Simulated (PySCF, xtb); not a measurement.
C2H7ClOSn, SMILES [SnH2]([Cl])[O]CC.

xtb 6.7.1 with GFN2-xTB at its own geometry gives an orbital gap of 4.25 eV and a dipole moment of 1.08 D.

Geometry: B3LYP-D3(BJ)/def2-SVP. The def2 effective core potentials stand for the cores of Sn; spin–orbit coupling is left out. One conformer was computed; it need not be the lowest.

What does r2SCAN/def2-TZVP (PySCF) give? (An estimate is asked for; the answer gives what the named calculation found.)

gap 4.87 eV (levels -6.62 and -1.75 eV), dipole 2.03 D.
